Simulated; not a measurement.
# How far to go with the k-point mesh: InCl (Cm, 4 atoms in the cell)

```yaml
crystal:
  lattice:
    - [2.21234, -6.23860, 0.00000]
    - [2.21234, 6.23860, 0.00000]
    - [0.00000, 0.00000, 4.55778]
  atoms:
    - { symbol: In, position: [0.38638, 0.61362, 0.26107] }
    - { symbol: In, position: [0.61362, 0.38638, 0.75010] }
    - { symbol: Cl, position: [0.15554, 0.84446, 0.26590] }
    - { symbol: Cl, position: [0.84446, 0.15554, 0.76590] }
```

Computed with PBEsol, default PAW files made with PBE (plane waves).

Base settings: basis.ecutwfc = 420 eV; kpoints.mp_grid.grid = 6 6 6; hamiltonian.xc = pbesol; hamiltonian.pseudopotentials = {kind: paw} (the program's default PAW files); scf.occupations.method = fermi_dirac; scf.occupations.width = 0.05 eV.

The second cell is the first with its lattice scaled by 0.98.

Only quantities that move along the ladder and can be compared are tabulated.

The count of work is k-points × plane waves × bands × iterations; it is no time. Core times come from one kind of shared machine, to one figure; runs under 30 s give none.

The starting cell comes from a database of computed structures (which also holds hypothetical and non-ambient phases and stackings), without a prior relaxation at this level. Its lattice was rescaled by up to half a per cent. One atom was moved a little off its site on purpose. The program's pressure includes its estimate of the finite-basis (Pulay) stress.

```csv
kpoints.mp_grid.grid,free energy less the last step's (meV/atom),energy of the compressed cell less the first (meV/atom),pressure (GPa),largest difference of a force vector from the last step's (eV/Å),gap on the mesh (eV),count of work / last,core time / last (rough)
2 2 1,259.68,17.46,0.70,0.419,1.885,0.0024,–
2 2 2,23.75,-17.33,-2.03,0.191,1.861,0.0042,–
3 3 2,-7.34,-22.75,-2.45,0.021,2.330,0.0065,–
3 3 3,0.14,-19.51,-2.21,0.031,1.997,0.0081,–
4 4 3,2.68,-18.58,-2.14,0.014,1.404,0.014,–
4 4 4,-0.30,-19.59,-2.22,0.003,1.615,0.019,–
5 5 4,-0.45,-19.71,-2.22,0.004,1.669,0.027,–
5 5 5,0.00,-19.65,-2.22,0.001,1.633,0.032,–
6 6 5,0.04,-19.59,-2.21,0.002,1.413,0.045,–
6 6 6,0.04,-19.53,-2.21,0.001,1.422,0.055,–
7 7 6,0.03,-19.55,-2.21,0.001,1.497,0.071,–
8 8 7,-0.01,-19.59,-2.21,0.000,1.481,0.10,0.2
8 8 8,0.00,-19.58,-2.21,0.000,1.361,0.12,–
9 9 9,0.00,-19.58,-2.21,0.000,1.462,0.17,0.3
10 10 9,0.00,-19.58,-2.21,0.000,1.412,0.20,0.3
11 11 10,0.00,-19.58,-2.21,0.000,1.421,0.27,0.2
13 13 12,0.00,-19.58,-2.21,0.000,1.423,0.45,0.4
14 14 13,0.00,-19.58,-2.21,0.000,1.373,0.56,0.4
15 15 14,0.00,-19.58,-2.21,0.000,1.371,0.69,1.0
17 17 16,0.00,-19.58,-2.21,0.000,1.367,1.0,1
```

Coarsest kpoints.mp_grid.grid that holds the pressure within 1 GPa of the last step, with all finer ones: 2 2 2, at 0.0042 of the last step's count of work; the step before is off by 2.9 GPa.

Coarsest kpoints.mp_grid.grid that holds the free energy within 1 meV/atom of the last step, with all finer ones: 4 4 4, at 0.019 of the last step's count of work; the step before is off by 2.7 meV/atom.

Coarsest kpoints.mp_grid.grid that holds the energy of the compressed cell less the first within 0.5 meV/atom of the last step, with all finer ones: 4 4 4, at 0.019 of the last step's count of work; the step before is off by 1.0 meV/atom.

The gap on the mesh jumps up and down from mesh to mesh; it is no smooth measure of convergence.

Keys are those of the program.
